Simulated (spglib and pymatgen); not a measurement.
A powder of Gd$_{2}$InGe$_{2}$ is tetragonal.

Simulated powder pattern, Cu Kα, λ = 1.54184 Å (kinematic, ideal powder, no thermal factors, no anomalous dispersion; the 18 strongest lines at most, above 1 %, up to 2θ = 90°):

| 2θ (°) | I/Imax (%) |
|---|---|
| 26.77 | 12 |
| 27.04 | 7.8 |
| 32.02 | 61 |
| 34.06 | 15 |
| 34.27 | 100 |
| 38.23 | 36 |
| 42.74 | 22 |
| 43.84 | 7.5 |
| 50.54 | 14 |
| 55.31 | 17 |
| 55.75 | 7.0 |
| 56.79 | 14 |
| 58.67 | 20 |
| 67.91 | 13 |
| 68.29 | 11 |
| 71.83 | 6.0 |
| 72.83 | 11 |
| 85.65 | 5.9 |

Question: Index the lines and give the lattice centring and cell parameters.

Answer: Centring P, a = b = 7.446 Å, c = 4.231 Å, α = β = γ = 90.00°. Lines: 26.77° (210), 27.04° (111), 32.02° (201), 34.06° (220), 34.27° (211), 38.23° (310), 42.74° (002), 43.84° (320), 50.54° (410), 55.31° (411), 55.75° (222), 56.79° (331), 58.67° (312), 67.91° (511), 68.29° (412), 71.83° (521), 72.83° (213), 85.65° (621). The structure behind the pattern has space group P4/mbm (No. 127); the lines alone need not fix it.

Structure: Materials Project mp-639160, relaxed with DFT. (spglib and pymatgen; tolerance 0.01 Å.)
